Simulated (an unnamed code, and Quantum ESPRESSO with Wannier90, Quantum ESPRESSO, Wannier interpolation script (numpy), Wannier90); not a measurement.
# Do two codes agree on the Hall response of PbS?

The same cell of PbS goes through two programs. Which numbers are robust?

Program: unnamed code, and Quantum ESPRESSO with Wannier90. Level of theory: PBE, plane waves, spinors with spin–orbit coupling; Wannier interpolation. Results are calculated unless marked as measured.

### Step 1. The structure

The structure is trigonal, space group R3m (No. 160). The conventional cell has a = 4.225 Å, b = 4.225 Å, c = 10.356 Å, α = 90.00°, β = 90.00°, γ = 120.00°. Nearest to Pb lie 6 S at 2.96 to 3.02 Å. S has 6 Pb at 2.96 to 3.02 Å nearest. Farther neighbours and most contacts between anions are not listed.

Structure file:

```cif
data_structure
_symmetry_space_group_name_H-M 'R3m:H'
_symmetry_Int_Tables_number 160
_cell_length_a 4.2253
_cell_length_b 4.2253
_cell_length_c 10.3557
_cell_angle_alpha 90.000
_cell_angle_beta 90.000
_cell_angle_gamma 120.000
_cell_volume 160.12
loop_
_atom_site_label
_atom_site_type_symbol
_atom_site_symmetry_multiplicity
_atom_site_Wyckoff_symbol
_atom_site_fract_x
_atom_site_fract_y
_atom_site_fract_z
_atom_site_occupancy
Pb1 Pb 3 a 0.66667 0.33333 0.31390 1
S1 S 3 a 0.33333 0.66667 0.14170 1
```

The cell is taken from the Materials Project. The cell comes from a database of computed structures and need not be a phase that has been made.

### Step 2. The state with spin–orbit coupling, the unnamed code

A spin Hall current needs spin–orbit coupling here, so the states are spinors from the start. The run fixes the density and the energy scale for the windows of the Wannier step. A path through the zone is solved too, as a test for the model.

File input.yaml:

```yaml
crystal:
  lattice:
    - [2.1126617058, 1.2197458045, 3.4519162518]
    - [-2.1126617058, 1.2197458045, 3.4519162518]
    - [0.0, -2.4394916091, 3.4519162518]
  atoms:
    - { symbol: Pb, position: [0.98056578, 0.98056578, 0.98056578] }
    - { symbol: S, position: [0.47503555, 0.47503555, 0.47503555] }
kpoints:
  mp_grid: { grid: [6, 6, 6] }
  band_path:
    path:
      - [0.0, 0.0, 0.0]
      - [0.5, 0.5, 0.5]
      - [0.7500943234, 0.2499056766, 0.5]
      - [0.5, -0.2499056766, 0.2499056766]
      - [0.5, 0.0, 0.0]
      - [0.0, 0.0, 0.0]
    npoints: 15
scf:
  occupations: { method: fermi_dirac, width: 0.05 }
  n_extra_bands: 8
  max_iter: 120
hamiltonian:
  xc: pbe
  pseudopotentials: { kind: nc_fr }
magnetization:
  noncollinear: true
  spin_orbit: true
basis:
  ecutwfc: 610.0
output:
  write_bands: true
  eigenvalues: true
checkpoint:
  write: ck
```

Run with:

```bash
> dft run input.yaml --threads 2 --pin off --max-ram 6144MiB --backend cpu --events-out ev --progress --plain --runs-dir out
```

Numbers of over 12 decimals in the logs are rounded to 6 here.

Log:

```text
Warning: basis.ecutwfc = 610 eV is below the records' recommended 761.918815 eV, and the density's cutoff is lower with it unless basis.ecutrho_ratio is high enough to keep the records' density cutoff: compare with a run at a higher cutoff
scf.n_extra_bands = 8 over 20 filled bands (N_el = 20.0): the run solves 28 bands
Engine: dft, aarch64-unknown-linux-gnu
Pseudopotentials: kind: nc_fr
[...]
k-point 0: bands = [... 16 lower, 6.3168, 6.3168, 6.3194, 6.3194, 11.7275, 11.7275, 14.1843, 14.1843, ... 4 higher]
  k-point 1: bands = [... 16 lower, 6.3711, 6.3712, 6.7351, 6.7634, 10.7463, 10.8087, 12.3729, 12.4745, ... 4 higher]
  k-point 2: bands = [... 16 lower, 6.5084, 6.5084, 7.5239, 7.5762, 9.3194, 9.3292, 10.6596, 10.7097, ... 4 higher]
  k-point 31: bands = [... 16 lower, 6.6028, 6.6028, 8.1909, 8.1909, 8.4141, 8.4141, 9.9837, 9.9837, ... 4 higher]
[key lines of the parts left out:]
SCF converged after 7 iterations
Magnetization: |M| = 0.0000 μB,  M = (+0.0000, +0.0000, +0.0000) μB
Free energy (F): -2212.412654 eV
Fermi energy:    8.305035 eV
```

The job ended after 19 s (2 threads of Arm Neoverse V2, shared host; peak memory 0.41 GiB).

Numbers from this step:

```
Fermi energy                      : 8.305 eV
gap, the smaller of mesh and path : 0.094 eV
```

The run, held to time reversal, converged; its Fermi energy lies at 8.31 eV on this program's zero.

The cutoff lies under the one recommended for these potentials, to save time; total energies need not be converged at it.

### Step 3. Overlaps and projections

The dense sums are done on a tight-binding model made from this coarse mesh. The frozen window covers the Fermi energy, where the model has to be best; the outer window reaches high to give the trial orbitals states to project on.

Trial orbitals: Pb 6s, Pb 6p, S 3s and S 3p (16 spinor functions). The windows are counted from the Fermi energy of the run before: outer to 10.9 eV above it, frozen to 2.2 eV.

input.yaml, the sections that differ from step 2:

```yaml
kpoints:
  mp_grid: { grid: [6, 6, 6] }
checkpoint:
  read: ck
  post_process_only: true
output:
  wannier:
    kmesh: [4, 4, 4]
    projections:
      - { species: Pb, l: s, shell: 6 }
      - { species: Pb, l: p, shell: 6 }
      - { species: S, l: s, shell: 3 }
      - { species: S, l: p, shell: 3 }
    seedname: w
    disentanglement: { window: [-5.25, 19.21], frozen_window: [-5.25, 10.55] }
# crystal, scf, hamiltonian, magnetization, basis: as in step 2
```

Log:

```text
[...]
Crystal: 2 atoms, lattice volume = 53.372 Å³
Basis set: ecut = 610 eV, 1837 PW (Γ)
Bands: 28, of which v1, the nominal top of the filled ones, is band 20 counted from 1 (19 counted from 0)
Symmetry: 6 space group operations + 6 with time reversal
[...]
k-points: 32 of 216 (time reversal used)
Projection manifold: j_resolved (fully-relativistic pseudo-atomic orbitals)
[...]
--- Band table (eV; the first three rows and the last of 32) ---
  k-point 0: bands = [... 16 lower, 6.3168, 6.3168, 6.3194, 6.3194, 11.7275, 11.7275, 14.1843, 14.1843, ... 4 higher]
  k-point 1: bands = [... 16 lower, 6.3711, 6.3712, 6.7351, 6.7634, 10.7463, 10.8087, 12.3729, 12.4745, ... 4 higher]
  k-point 2: bands = [... 16 lower, 6.5084, 6.5084, 7.5239, 7.5762, 9.3194, 9.3292, 10.6596, 10.7097, ... 4 higher]
  k-point 31: bands = [... 16 lower, 6.6028, 6.6028, 8.1909, 8.1909, 8.4141, 8.4141, 9.9837, 9.9837, ... 4 higher]
[key lines of the parts left out:]
Magnetization: |M| = 0.0000 μB,  M = (+0.0000, +0.0000, +0.0000) μB
Free energy (F): -2212.412654 eV
Fermi energy:    8.305035 eV
```

Elapsed: 19 s, on 2 threads; peak memory 0.39 GiB; 38 s of CPU time.

The run warns that some states missed the solver's threshold; the test on the path below shows whether that reached the model.

The run wrote the overlaps, projections and energies for the next step.

### Step 4. Berry-phase sums

The spin Berry curvature peaks sharply where spin–orbit coupling splits states near the Fermi energy, so the sum is repeated on finer meshes, and a temperature smooths the occupation step.

A script picks the subspace from the projections, lowers the spread by a short descent, and takes spin and orbital operators from the orthonormalised projections. Pairs of states closer than 0.02 eV are damped in the spin and orbital sums (the key broadening serves the optics alone). Meshes are rounded to multiples of the Wannier mesh, and the results are averaged over the point group, which imposes its zeros and equalities. The tops of the windows are set anew from the energies on the Wannier mesh. 

File berry.in:

```
seed = w
model = projections
fermi_energy = 8.30540
temperature = 300
threads = 2
meshes = 28 28 28  60 60 60  92 92 92
reduce_mesh = true
outer_window = -5.25 17.53
frozen_window = -5.25 10.80
subspace_iterations = 15
spread_steps = 150
start = atomic
broadening = 0.1
plane = -0.0 -0.5 -0.5  0 1 0  0 0 1
plane_points = 61
bands_file = bands.tsv
path = 0 0 0  0.5 0.5 0.5  0.75009432 0.24990568 0.5  0.5 -0.24990568 0.24990568  0.5 -0 -0  0 0 0
check_window = 1.55
```

Run with:

```bash
> python berry.py berry.in
```

Log:

```text
Wannier interpolation of Berry-phase quantities

 bands 40, functions 16, k-points 64 (4 4 4), neighbours 8
 states in the outer window: 18 to 28; frozen: 10 to 14
 subspace: Omega_I = 21.6823 A^2 after 12 iterations; least singular value of the projections 5.63e-01; spread descent 150 steps; share on the trial orbitals 0.9988
 total spread 27.0159 A^2
   n      centre (A)                     spread (A^2)
   1    0.4357    0.4168    9.9399     2.2278
   2    0.4323    0.4045    9.9570     2.2737
   3    0.0016    0.0395   10.7675     2.2386
   4    0.0153    0.0391   10.7422     2.2979
   5   -0.5679    0.1968    9.9665     2.2352
   6   -0.5950    0.2124    9.9653     2.1495
[...]
sums are averaged over 12 operations of the point group (6 with time reversal)

 bands on the path within 1.55 eV of the Fermi level: miss against the run's own, r.m.s. 32.5 meV, largest 97 meV (354 levels)
 model ready after 3 s

 anomalous Hall conductivity at the Fermi level (S/cm)
   mesh            T = 0: yz          zx          xy    |  T: yz          zx          xy       seconds   points summed
   28   28   28          0.0         0.0         0.0  |         0.0         0.0         0.0       6.5     21952
   60   60   60          0.0         0.0         0.0  |         0.0         0.0         0.0       6.6     22016
   92   92   92          0.0         0.0         0.0  |         0.0         0.0         0.0      22.0     73984
 mesh 28 28 28: spin Hall z:xy x:yz y:zx      57.1      56.0      61.7; orbital     236.0     224.6     219.0; Nernst   0.000   0.000   0.000
 mesh 60 60 60: spin Hall z:xy x:yz y:zx      58.8      58.7      66.2; orbital     231.8     225.6     217.2; Nernst   0.000   0.000   0.000
 mesh 92 92 92: spin Hall z:xy x:yz y:zx      54.3      54.1      61.4; orbital     235.0     228.8     220.0; Nernst   0.000   0.000   0.000
 largest part removed by the averaging on the shifted mesh 28 28 28 (noise of model and mesh): ahc 9, shc 5, ohc 8

 at the Fermi level, T = 300 K: states below 10.000, density of states 0.004 /eV a cell
[...]
plasma energies xx yy zz (eV):    0.170    0.170    0.172
[...]
spin Hall conductivity ((hbar/e) S/cm); rows current, columns field
   x         1.5        0.0        0.0
             0.0       -1.5       54.1
             0.0      -61.4        0.0
   y         0.0       -1.5      -54.1
            -1.5        0.0        0.0
            61.4        0.0        0.0
   z         0.0       54.3        0.0
           -54.3        0.0        0.0
             0.0        0.0        0.0
 orbital (atom-centred) Hall conductivity ((hbar/e) S/cm); rows current, columns field
   x         5.4        0.0        0.0
             0.0       -5.4      228.8
             0.0     -220.0        0.0
   y         0.0       -5.4     -228.8
            -5.4        0.0        0.0
           220.0        0.0        0.0
   z         0.0      235.0        0.0
          -235.0        0.0        0.0
             0.0        0.0        0.0
 Berry curvature dipole D_ab:   0.0000  -0.0277   0.0000   0.0277   0.0000   0.0000   0.0000   0.0000   0.0000

[...]
curvature map on 61 x 61 points: largest |Omega| x y z (A^2)      185.3      180.4      326.3

 done after 39 s
```

Run time: 39 s. Hardware: 2 threads; peak memory 0.12 GiB.

The model follows the run's bands within 1.55 eV of the Fermi energy to 32 meV r.m.s. and 97 meV at worst, inside the 50 and 400 meV that were set as limits.

On the meshes from coarse to fine the spin Hall component z:xy at 300 K reads 57, 59 and 54 (hbar/e) S/cm. The last step changes it by about 8 %.

T = 300 K, mesh [92, 92, 92]. The spin Hall conductivity by shift of the Fermi energy, zero at the neutral filling; values in (hbar/e) S/cm:

```csv
shift of the Fermi energy (eV),z:xy,x:yz,y:zx
-1.50,37.3,274,245
-1.35,51.3,242,235
-1.20,75.5,198,218
-1.05,146,130,168
-0.95,230,79.5,145
-0.80,282,103,203
-0.65,274,118,252
-0.50,223,107,269
-0.35,170,103,195
-0.20,117,94.3,134
-0.05,62.4,60.6,71.5
0.00,54.3,54.1,61.4
0.05,69,66.2,73.6
0.20,114,80.4,102
0.35,132,75.3,95.3
0.50,132,81.3,74.1
0.65,125,92.3,51.2
0.80,103,97.9,32.2
0.95,100,82.1,35.6
1.05,108,75.5,68.4
1.20,112,79.6,114
1.35,97.3,109,177
1.50,88.2,152,208
```

### Step 5. The state with spin–orbit coupling, Quantum ESPRESSO

The second program starts from the same cell.

File scf.in:

```
&control
  calculation = 'scf', prefix = 'w', outdir = './tmp', pseudo_dir = './pseudo'
/
&system
  ibrav = 0, nat = 2, ntyp = 2
  ecutwfc = 48
  occupations = 'smearing', smearing = 'fd', degauss = 0.003675
  nbnd = 29
  noncolin = .true., lspinorb = .true.
/
&electrons
  conv_thr = 1e-09, mixing_beta = 0.4, mixing_mode = 'plain', electron_maxstep = 100
/
CELL_PARAMETERS angstrom
 2.11266171 1.21974580 3.45191625
 -2.11266171 1.21974580 3.45191625
 0.00000000 -2.43949161 3.45191625
ATOMIC_SPECIES
 Pb 1.0 Pb.upf
 S 1.0 S.upf
ATOMIC_POSITIONS crystal
 Pb 0.98056578 0.98056578 0.98056578
 S 0.47503555 0.47503555 0.47503555
K_POINTS automatic
 6 6 6 0 0 0
```

Run with:

```bash
> OMP_NUM_THREADS=1 mpirun -n 2 pw.x -nk 2 -in scf.in > scf.out
```

Log:

```text
[excerpt: banner, timings and solver notes left out]
Program PWSCF v.7.5 starts
     bravais-lattice index     =            0
     lattice parameter (alat)  =       7.9877  a.u.
     unit-cell volume          =     360.1699 (a.u.)^3
     number of atoms/cell      =            2
     number of atomic types    =            2
     number of electrons       =        20.00
     number of Kohn-Sham states=           29
[...]
Called by electrons:
     Called by c_bands:
     Called by *egterg:
     Called by h_psi:
     General routines
     Parallel routines
=------------------------------------------------------------------------------=
   JOB DONE.
=------------------------------------------------------------------------------=
=------------------------------------------------------------------------------=
   JOB DONE.
=------------------------------------------------------------------------------=
[key lines of the parts left out:]
!    total energy              =    -162.61169524 Ry
the Fermi energy is     8.3049 ev
convergence has been achieved in  10 iterations
```

Numbers from this step:

- Fermi energy: 8.305 eV

The run, held to time reversal, converged; its Fermi energy lies at 8.30 eV on this program's zero.

### Step 6. Non-self-consistent run

This interface needs every point of a uniform mesh, without symmetry, and many empty states for the outer window.

File nscf.in:

```
&control
  calculation = 'nscf', prefix = 'w', outdir = './tmp', pseudo_dir = './pseudo', verbosity = 'low'
/
&system
  ibrav = 0, nat = 2, ntyp = 2
  ecutwfc = 48
  occupations = 'smearing', smearing = 'fd', degauss = 0.003675
  nbnd = 36
  noncolin = .true., lspinorb = .true.
  nosym = .true., noinv = .true.
/
&electrons
  conv_thr = 1e-09, mixing_beta = 0.4, mixing_mode = 'plain', electron_maxstep = 100, diago_full_acc = .true.
/
CELL_PARAMETERS angstrom
 2.11266171 1.21974580 3.45191625
 -2.11266171 1.21974580 3.45191625
 0.00000000 -2.43949161 3.45191625
ATOMIC_SPECIES
 Pb 1.0 Pb.upf
 S 1.0 S.upf
ATOMIC_POSITIONS crystal
 Pb 0.98056578 0.98056578 0.98056578
 S 0.47503555 0.47503555 0.47503555
K_POINTS crystal
64
 0.0000000000 0.0000000000 0.0000000000 0.01562500
 0.0000000000 0.0000000000 0.2500000000 0.01562500
 0.0000000000 0.0000000000 0.5000000000 0.01562500
 ... (the rest of the uniform mesh)
```

Run with:

```bash
> OMP_NUM_THREADS=1 mpirun -n 2 pw.x -nk 2 -in nscf.in > nscf.out
```

Log:

```text
[excerpt: banner, timings and solver notes left out]
[banner, memory and clock lines left out]
     bravais-lattice index     =            0
     lattice parameter (alat)  =       7.9877  a.u.
     unit-cell volume          =     360.1699 (a.u.)^3
     number of atoms/cell      =            2
     number of atomic types    =            2
     number of electrons       =        20.00
     number of Kohn-Sham states=           36
     kinetic-energy cutoff     =      48.0000  Ry
     charge density cutoff     =     192.0000  Ry
[...]
-9.8139  -9.8139  -9.8058  -9.8058  -7.2599  -7.2599  -7.2414  -7.2414
    -7.2348  -7.2347  -4.6309  -4.6309   0.9783   0.9783   6.2532   6.2532
     6.4348   6.4350   7.1529   7.1529  10.0164  10.0164  11.4539  11.4539
    12.1132  12.1163  15.2592  15.2592  16.3105  16.3188  16.3409  16.3409
    19.8669  19.8669  20.3946  20.3946
     the Fermi energy is     8.3049 ev
     (compare with:     8.3049 eV, computed in scf)
     XML data file, pseudopotentials, collected wavefunctions
```

### Step 7. The interface to Wannier90

Overlaps between neighbouring points give spreads and the position operator; the spin matrices serve the spin current.

File pw2wan.in:

```
&inputpp
  outdir = './tmp', prefix = 'w', seedname = 'w'
  write_mmn = .true., write_amn = .true., write_spn = .true., spn_formatted = .true.
/
```

Run with:

```bash
> OMP_NUM_THREADS=1 mpirun -n 2 pw2wannier90.x -in pw2wan.in > pw2wannier90.out
```

Log:

```text
[excerpt: banner, timings and solver notes left out]
[banner, memory and clock lines left out]
     Reading nscf_save data
     ./tmp/w.save/
     IMPORTANT: XC functional enforced from input :
     Exchange-correlation= PBE
                           (   1   4   3   4   0   0   0)
     Any further DFT definition will be discarded
     Please, verify this is what you really want
     Reading collected, re-writing distributed wavefunctions
      Spin CASE ( non-collinear )
  Wannier mode is: standalone
  -----------------
  *** Reading nnkp
  -----------------
[...]
-0.000000   -0.000000    2.402349  1  1  1    1.000000
[... cut ...]
  *** Compute  A projections
  Number of local k points =       64
  AMN calculated
  ---------------
  *** Compute  M
  ---------------
  Number of local k points =       64
  MMN calculated
  ------------------
  *** Compute  Spin
  ------------------
  Number of local k points =       64
  SPIN calculated
  *** Orbital terms are not computed
  *** SHC terms are not computed
  ----------------
  *** Write bands
  ----------------
  *** Plot info is not printed
  *** Parity info is not printed
  ------------
  *** Stop pp
  ------------
     Internal routines:
     Internal routines:
```

Hardware: 2 MPI ranks.

### Step 8. Wannier90

Wannier90 first disentangles the subspace, then fixes the gauge.

File w.win:

```
num_wann = 16
num_bands = 26
exclude_bands = 1-10
dis_win_max = 17.38
dis_froz_max = 10.8
dis_num_iter = 200
dis_conv_tol = 1e-7
dis_mix_ratio = 0.8
num_iter = 200
conv_tol = 1e-6
conv_window = 4
num_print_cycles = 50
guiding_centres = true
spinors = true
spn_formatted = true
write_u_matrices = true
begin projections
f=0.980566,0.980566,0.980566:s;p
f=0.475036,0.475036,0.475036:s;p
end projections
begin unit_cell_cart
ang
 2.11266171 1.21974580 3.45191625
 -2.11266171 1.21974580 3.45191625
 0.00000000 -2.43949161 3.45191625
end unit_cell_cart
begin atoms_frac
Pb 0.98056578 0.98056578 0.98056578
S 0.47503555 0.47503555 0.47503555
end atoms_frac
mp_grid = 4 4 4
begin kpoints
 0.0000000000 0.0000000000 0.0000000000
 0.0000000000 0.0000000000 0.2500000000
 0.0000000000 0.0000000000 0.5000000000
 ... (the rest of the uniform mesh)
end kpoints
```

Run with:

```bash
> OMP_NUM_THREADS=1 mpirun -n 2 wannier90.x w > wannier90.out
```

Log:

```text
[excerpt: banners, tables of k-points and intermediate centres left out]
                                    SYSTEM
                                    ------
                              Lattice Vectors (Ang)
                    a_1     2.112662   1.219746   3.451916
                    a_2    -2.112662   1.219746   3.451916
                    a_3     0.000000  -2.439492   3.451916
                   Unit Cell Volume:      53.37167  (Ang^3)
                        Reciprocal-Space Vectors (Ang^-1)
                    b_1     1.487031   0.858538   0.606734
[...]
 All done: wannier90 exiting
```

Read from the output:

```
gauge-invariant spread : 21.68 Å²
diagonal spread        : 0.004776 Å²
off-diagonal spread    : 5.413 Å²
total spread           : 27.10 Å²
```

Interpolated by postw90 (geninterp) along a path through the zone, the model misses the run's bands near the Fermi energy by 33 meV r.m.s. (105 meV at most).

(Part 1 of 2 ends here.)

[Logs and program files are shortened in this print: banners, set-up blocks, solver, clock and traceback lines can be left out without a mark of their own.]

[Logs are printed without paths, hosts, clocks, repeated set-up lines and the standing remarks that a program may print on its own settings, such as how far it seeks lower states.]

[Hosts, paths, dates, database ids (printed as entryN), source tags and the programs' standing remarks are cut or masked in the printed files.]

[Where a cell is said to come from a database of computed structures, the database is the Materials Project.]

[Lattice constants of own cells that a recipe calls measured were typed without a cited source.]
